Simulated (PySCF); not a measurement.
Gas-phase reaction: AlCl + 2 HCl + H₂O → AlCl₃.H₂O + H₂

Energies from PySCF, thermal terms from the rigid-rotor harmonic-oscillator model, ideal gas at 1 bar. † marks an energy on the PBE0/def2-TZVP geometry and frequencies; other levels use their own. CCSD(T) freezes the core. 6-31G* has spherical d functions here. All species are closed-shell singlets. B3LYP is the form with VWN-RPA correlation. Adducts (AlCl₃.H₂O) have no counterpoise correction, and HF, PBE, BLYP, B3LYP and PBE0 lack dispersion. AlCl₃.H₂O: computed as isolated molecules; such fragments, hydroxides, amides, oligomers or adducts are transient or little studied in the gas. CCSD(T) isn't extrapolated to the basis-set limit; its ΔH°(298 K) is -467.4 kJ in def2-SVP and -450.8 kJ in def2-TZVPP. The harmonic model lacks anharmonicity and excited electronic states, which grow with temperature; levels with a mode under 35 cm⁻¹ are left out. Soft modes under 120 cm⁻¹ make the harmonic entropy rough for AlCl₃.H₂O.

ΔH° and ΔS° at 298 K: B3LYP/6-31G* -470 kJ, -285 J/K; B3LYP/def2-TZVP† -430 kJ, -282 J/K; CCSD(T)/def2-TZVPP† -451 kJ, -282 J/K; M06-2X/def2-TZVP† -482 kJ, -282 J/K; PBE0/def2-QZVP† -446 kJ, -282 J/K.

With the heat capacities included, give log10 K (1 bar) at 500, 600, 1000, 1200, 1600 K from B3LYP/6-31G*, B3LYP/def2-TZVP†, CCSD(T)/def2-TZVPP†, M06-2X/def2-TZVP†, PBE0/def2-QZVP†.


```json
[
 {"T (K)": "500", "B3LYP/6-31G*": "34.3", "B3LYP/def2-TZVP†": "30.3", "CCSD(T)/def2-TZVPP†": "32.4", "M06-2X/def2-TZVP†": "35.7", "PBE0/def2-QZVP†": "31.9"},
 {"T (K)": "600", "B3LYP/6-31G*": "26.2", "B3LYP/def2-TZVP†": "22.9", "CCSD(T)/def2-TZVPP†": "24.7", "M06-2X/def2-TZVP†": "27.4", "PBE0/def2-QZVP†": "24.2"},
 {"T (K)": "1000", "B3LYP/6-31G*": "10.2", "B3LYP/def2-TZVP†": "8.3", "CCSD(T)/def2-TZVPP†": "9.4", "M06-2X/def2-TZVP†": "11.0", "PBE0/def2-QZVP†": "9.1"},
 {"T (K)": "1200", "B3LYP/6-31G*": "6.3", "B3LYP/def2-TZVP†": "4.7", "CCSD(T)/def2-TZVPP†": "5.6", "M06-2X/def2-TZVP†": "7.0", "PBE0/def2-QZVP†": "5.4"},
 {"T (K)": "1600", "B3LYP/6-31G*": "1.5", "B3LYP/def2-TZVP†": "0.4", "CCSD(T)/def2-TZVPP†": "1.0", "M06-2X/def2-TZVP†": "2.0", "PBE0/def2-QZVP†": "0.9"}
]
```
